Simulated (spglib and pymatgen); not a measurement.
This cell was written in a non-standard basis with a shifted origin.

```yaml
crystal:
  lattice:
    - [7.19045, -0.00069, 2.18426]
    - [-5.22046, 3.32872, 4.25910]
    - [10.41487, -6.38323, 4.49505]
  atoms:
    - { symbol: Cl, position: [0.95293, 0.05933, 0.62191] }
    - { symbol: Cl, position: [0.45229, 0.55997, 0.12255] }
    - { symbol: Cl, position: [0.95165, 0.55997, 0.12255] }
    - { symbol: Cl, position: [0.95293, 0.55997, 0.62191] }
    - { symbol: Cl, position: [0.95165, 0.05933, 0.12255] }
    - { symbol: Cl, position: [0.45229, 0.05933, 0.62191] }
    - { symbol: Cs, position: [0.45229, 0.05965, 0.12223] }
    - { symbol: Cs, position: [0.45229, 0.55965, 0.62223] }
    - { symbol: Li, position: [0.45229, 0.30965, 0.87223] }
    - { symbol: Y, position: [0.45229, 0.80965, 0.37223] }
```

Find the space group, the conventional cell and the occupied Wyckoff positions.

Cubic, point group m-3m, Pearson symbol cF40; the primitive cell holds 10 atoms. Sites, in one of the equivalent choices of origin:

Space group Fm-3m (No. 225); a = 10.6277 Å, b = 10.6277 Å, c = 10.6277 Å, α = 90.00°, β = 90.00°, γ = 90.00°

```csv
atom,site,symmetry,x,y,z
Cs,8c,-43m,0.2500,0.2500,0.2500
Li,4b,m-3m,0.5000,0.5000,0.5000
Y,4a,m-3m,0.0000,0.0000,0.0000
Cl,24e,4m.m,0.0000,0.0000,0.2497
```

Coordinates from mp-567652 of the Materials Project (computed, not measured). Worked out with spglib and pymatgen to 0.01 Å.
